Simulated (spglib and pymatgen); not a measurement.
Simulated powder pattern, Fe Kα, λ = 1.93735 Å (kinematic, ideal powder, no thermal factors, no anomalous dispersion; the 14 strongest lines at most, above 1 %, up to 2θ = 90°):

| 2θ (°) | I/Imax (%) |
|---|---|
| 24.79 | 100 |
| 35.32 | 25 |
| 35.35 | 26 |
| 39.66 | 57 |
| 39.68 | 59 |
| 43.66 | 20 |
| 50.84 | 13 |
| 57.33 | 60 |
| 57.38 | 61 |
| 63.37 | 20 |
| 63.44 | 41 |
| 63.46 | 21 |
| 66.38 | 15 |
| 85.51 | 13 |

Task: Which structure gives this pattern?
A) Ge3Ir2Se3, R-3, hexagonal axes (No. 148), a = b = 12.1600 Å, c = 14.9722 Å, α = β = 90.00°, γ = 120.00°
B) Sn3Te2Se, P-3m1 (No. 164), a = b = 4.4284 Å, c = 10.7926 Å, α = β = 90.00°, γ = 120.00°
C) Sn3Ir2Se3, R-3, hexagonal axes (No. 148), a = b = 12.7602 Å, c = 15.6519 Å, α = β = 90.00°, γ = 120.00°
D) Sn3Te3Ir2, R-3, hexagonal axes (No. 148), a = b = 13.3926 Å, c = 16.4314 Å, α = β = 90.00°, γ = 120.00°

Result: C, Sn3Ir2Se3, R-3, hexagonal axes (No. 148), a = b = 12.7602 Å, c = 15.6519 Å, α = β = 90.00°, γ = 120.00°

Other candidates: Sn3Te3Ir2, DFT-relaxed, Materials Project mp-5142; Ge3Ir2Se3, DFT-relaxed, Materials Project mp-975924; Sn3Te2Se, DFT-relaxed, Materials Project mp-1218966.

Structure: Materials Project mp-1194504, relaxed with DFT. (spglib and pymatgen; tolerance 0.01 Å.)
